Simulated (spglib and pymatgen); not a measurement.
# RbGaAgF₆: one structure

Space group Pnma (No. 62); a = 7.2587 Å, b = 7.6643 Å, c = 10.6006 Å, α = β = γ = 90.00°

```tsv
atom	site	symmetry	x	y	z
Rb	4c	.m.	0.0163	0.2500	0.6340
Ga	4a	-1	0.0000	0.0000	0.0000
Ag	4c	.m.	0.2119	0.2500	0.2517
F	8d	1	0.2815	0.0347	0.4056
F	4c	.m.	0.0522	0.2500	0.9954
F	8d	1	0.1407	0.5173	0.1529
F	4c	.m.	0.4599	0.2500	0.1509
```

Which reflections appear in the electron diffraction pattern down [011]?

one of each Friedel pair, out to 0.55 1/Å (kinematic intensities, thin crystal, no double diffraction; above 0.5 % of the strongest):

```json
[
 {"hkl": "0 1 -1", "g (1/Å)": "0.161", "d (Å)": "6.211", "I (%)": "8.6"},
 {"hkl": "200", "g (1/Å)": "0.276", "d (Å)": "3.629", "I (%)": "16"},
 {"hkl": "2 1 -1", "g (1/Å)": "0.319", "d (Å)": "3.134", "I (%)": "75"},
 {"hkl": "2 -1 1", "g (1/Å)": "0.319", "d (Å)": "3.134", "I (%)": "75"},
 {"hkl": "0 2 -2", "g (1/Å)": "0.322", "d (Å)": "3.106", "I (%)": "100"},
 {"hkl": "1 2 -2", "g (1/Å)": "0.350", "d (Å)": "2.855", "I (%)": "1.1"},
 {"hkl": "1 -2 2", "g (1/Å)": "0.350", "d (Å)": "2.855", "I (%)": "1.1"},
 {"hkl": "2 2 -2", "g (1/Å)": "0.424", "d (Å)": "2.360", "I (%)": "3.8"},
 {"hkl": "2 -2 2", "g (1/Å)": "0.424", "d (Å)": "2.360", "I (%)": "3.8"},
 {"hkl": "3 1 -1", "g (1/Å)": "0.444", "d (Å)": "2.255", "I (%)": "1.2"},
 {"hkl": "3 -1 1", "g (1/Å)": "0.444", "d (Å)": "2.255", "I (%)": "1.2"},
 {"hkl": "0 3 -3", "g (1/Å)": "0.483", "d (Å)": "2.070", "I (%)": "64"},
 {"hkl": "3 2 -2", "g (1/Å)": "0.524", "d (Å)": "1.909", "I (%)": "0.6"},
 {"hkl": "3 -2 2", "g (1/Å)": "0.524", "d (Å)": "1.909", "I (%)": "0.6"},
 {"hkl": "400", "g (1/Å)": "0.551", "d (Å)": "1.815", "I (%)": "77"}
]
```

The structure is the DFT-relaxed one (GGA, GGA+U or r2SCAN) of Materials Project entry mp-1209226. By spglib and pymatgen, symprec 0.01 Å.
